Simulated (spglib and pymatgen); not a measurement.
Space group R3m, hexagonal axes (No. 160); a = 5.0344 Å, b = 5.0344 Å, c = 18.3017 Å, α = 90.00°, β = 90.00°, γ = 120.00°

```csv
atom,site,symmetry,x,y,z
V,3a,3m,0.0000,0.0000,0.2185
V,3a,3m,0.0000,0.0000,0.0004
Co,9b,.m,0.0103,0.5052,0.2235
Co,9b,.m,0.1711,0.3422,0.1108
Co,9b,.m,0.1651,0.3301,0.3325
Mo,3a,3m,0.0000,0.0000,0.7806
```

Task: Describe the stacking of atomic layers parallel to (012) and the surface mesh of an ideal cut.

Result: Surface mesh 5.034 Å × 6.758 Å, angle 90.0°, area 34.02 Å². The stacking repeats (up to a lateral shift) every 3.936 Å. Layers (atoms within 0.1 Å grouped), per mesh:

```csv
layer,height (Å),atoms,gap to next (Å)
1,0.00,Co2,0.18
2,0.18,Co V,0.21
3,0.39,Co2,1.52
4,1.91,Co V,0.25
5,2.16,Co2,0.25
6,2.40,Mo Co,1.53
```

Structure: Materials Project mp-1216772, relaxed with DFT. Worked out with spglib and pymatgen to 0.01 Å.
